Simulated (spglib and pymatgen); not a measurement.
Simulated powder pattern, Cu Kα1, λ = 1.54056 Å (kinematic, ideal powder, no thermal factors, no anomalous dispersion; the 14 strongest lines at most, above 1 %, up to 2θ = 90°):

```json
[
 {"2θ (°)": "23.37", "I/Imax (%)": "7.0"},
 {"2θ (°)": "34.49", "I/Imax (%)": "26"},
 {"2θ (°)": "36.51", "I/Imax (%)": "8.9"},
 {"2θ (°)": "37.00", "I/Imax (%)": "40"},
 {"2θ (°)": "39.29", "I/Imax (%)": "100"},
 {"2θ (°)": "41.12", "I/Imax (%)": "47"},
 {"2θ (°)": "51.47", "I/Imax (%)": "17"},
 {"2θ (°)": "60.44", "I/Imax (%)": "9.8"},
 {"2θ (°)": "64.43", "I/Imax (%)": "16"},
 {"2θ (°)": "68.21", "I/Imax (%)": "20"},
 {"2θ (°)": "69.47", "I/Imax (%)": "10"},
 {"2θ (°)": "73.03", "I/Imax (%)": "11"},
 {"2θ (°)": "75.72", "I/Imax (%)": "16"},
 {"2θ (°)": "76.68", "I/Imax (%)": "20"}
]
```

### Question
Which structure gives this pattern?
A. ZrO2, P4₂/nmc, origin choice 1 (No. 137), a = b = 3.6002 Å, c = 5.2252 Å, α = β = γ = 90.00°
B. ZrGe, Pnma (No. 62), a = 7.0961 Å, b = 3.9151 Å, c = 5.4127 Å, α = β = γ = 90.00°
C. ZrGe2, Cmcm (No. 63), a = 3.8114 Å, b = 15.2274 Å, c = 3.7743 Å, α = β = γ = 90.00°
D. ZrAu3, Pmmn, origin choice 1 (No. 59), a = 4.8555 Å, b = 6.1212 Å, c = 4.9175 Å, α = β = γ = 90.00°

### Answer
D, ZrAu3, Pmmn, origin choice 1 (No. 59), a = 4.8555 Å, b = 6.1212 Å, c = 4.9175 Å, α = β = γ = 90.00°

Other candidates: ZrGe, DFT-relaxed, Materials Project mp-1025513; ZrGe2, DFT-relaxed, Materials Project mp-2430; ZrO2, DFT-relaxed, Materials Project mp-2574.

Coordinates from mp-1079681 of the Materials Project (computed, not measured). Worked out with spglib and pymatgen to 0.01 Å.
